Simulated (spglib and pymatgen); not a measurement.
Space group Fm-3m (No. 225); a = 5.602 Å, b = 5.602 Å, c = 5.602 Å, α = 90.00°, β = 90.00°, γ = 90.00°

| atom | site | symmetry | x | y | z |
|---|---|---|---|---|---|
| Er | 4a | m-3m | 0.0000 | 0.0000 | 0.0000 |
| P | 4b | m-3m | 0.5000 | 0.5000 | 0.5000 |

Generate every atomic position in the conventional cell.

8 atoms, in fractional coordinates:

| atom | x | y | z |
|---|---|---|---|
| Er | 0.0000 | 0.0000 | 0.0000 |
| Er | 0.0000 | 0.5000 | 0.5000 |
| Er | 0.5000 | 0.0000 | 0.5000 |
| Er | 0.5000 | 0.5000 | 0.0000 |
| P | 0.0000 | 0.0000 | 0.5000 |
| P | 0.0000 | 0.5000 | 0.0000 |
| P | 0.5000 | 0.0000 | 0.0000 |
| P | 0.5000 | 0.5000 | 0.5000 |

The structure is the DFT-relaxed one (GGA, GGA+U or r2SCAN) of Materials Project entry mp-1144. (spglib and pymatgen; tolerance 0.01 Å.)
